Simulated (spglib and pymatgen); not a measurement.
NdGaCo: a form to analyse

Space group Pnma (No. 62); a = 7.058 Å, b = 4.324 Å, c = 7.471 Å, α = β = γ = 90.00°

| atom | site | symmetry | x | y | z |
|---|---|---|---|---|---|
| Nd | 4c | .m. | 0.0207 | 0.2500 | 0.1894 |
| Ga | 4c | .m. | 0.1661 | 0.2500 | 0.5776 |
| Co | 4c | .m. | 0.1967 | 0.7500 | 0.3967 |

Task: Compute the powder pattern for Cu Kα radiation (λ = 1.54184 Å).

Result: Simulated powder pattern, Cu Kα, λ = 1.54184 Å (kinematic, ideal powder, no thermal factors, no anomalous dispersion; the 30 strongest lines at most, above 1 %, up to 2θ = 90°):

```tsv
2θ (°)	d (Å)	I/Imax (%)	hkl
23.77	3.743	16	(011)
23.82	3.736	4.4	(002)
25.24	3.529	5.2	(200)
32.75	2.734	7.5	(210)
34.17	2.624	76	(112)
34.95	2.568	100	(211)
34.98	2.565	29	(202)
38.33	2.348	20	(103)
40.19	2.244	27	(301)
41.78	2.162	38	(020)
41.86	2.158	36	(013)
43.87	2.064	3.5	(113)
45.57	1.991	3.8	(302)
53.59	1.710	8.2	(303)
55.12	1.666	8.3	(114)
55.59	1.653	15	(222)
57.77	1.596	12	(411)
57.79	1.595	4.3	(402)
57.98	1.591	12	(123)
59.36	1.557	16	(321)
63.66	1.462	9.2	(105)
67.61	1.386	24	(314)
70.16	1.341	7.2	(323)
71.40	1.321	8.5	(132)
71.87	1.314	12	(231)
73.81	1.284	4.2	(422)
75.24	1.263	9.1	(512)
76.33	1.248	5.6	(033)
79.08	1.211	9.8	(125)
88.57	1.104	3.7	(431)
```

The structure is the DFT-relaxed one (GGA, GGA+U or r2SCAN) of Materials Project entry mp-1103578. (spglib and pymatgen; tolerance 0.01 Å.)
